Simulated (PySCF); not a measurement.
Gas-phase reaction: 2 SiHF + HF = SiH2F + SiHF2

Energies from PySCF (xtb for GFN2), thermal terms from the rigid-rotor harmonic-oscillator model, ideal gas at 1 bar. † marks an energy on the PBE0/def2-TZVP geometry and frequencies; other levels use their own. MP2 freezes the core. 6-31G* has spherical d functions here. Open shells (unrestricted): SiH2F (multiplicity 2), SiHF2 (multiplicity 2); the rest are closed-shell singlets. GFN2 has no spin-polarisation term. B3LYP is the form with VWN-RPA correlation. SiHF, SiH2F, SiHF2: computed as isolated molecules; such fragments, hydroxides, amides, oligomers or adducts are transient or little studied in the gas. MP2 isn't extrapolated to the basis-set limit; its ΔH°(298 K) is -203.0 kJ in def2-SVP and -215.7 kJ in def2-TZVPP. The harmonic model lacks anharmonicity and excited electronic states, which grow with temperature; levels with a mode under 35 cm⁻¹ are left out.

| level | ΔE electronic, kJ | ΔH°(298 K), kJ | ΔS°(298 K), J/K | ΔG°(800 K), kJ |
|---|---|---|---|---|
| B3LYP/6-31G* | -227 | -221 | -130 | -116 |
| B3LYP/def2-TZVP† | -202 | -198 | -130 | -93 |
| GFN2-xTB | -194 | -188 | -124 | -90 |
| HF/6-31G* | -281 | -274 | -131 | -168 |
| M06-2X/def2-TZVP† | -218 | -213 | -130 | -108 |
| MP2/def2-SVP† | -208 | -203 | -130 | -98 |
| MP2/def2-TZVPP† | -220 | -216 | -130 | -111 |
| PBE/def2-TZVP† | -211 | -206 | -130 | -101 |
| PBE0/def2-QZVP† | -224 | -219 | -130 | -115 |
| ωB97M-V/def2-TZVP† | -178 | -173 | -130 | -69 |
| ωB97X-V/def2-TZVP† | -215 | -210 | -130 | -105 |
ΔH° is lowest at HF/6-31G* and highest at ωB97M-V/def2-TZVP†. No reference value is set beside these.
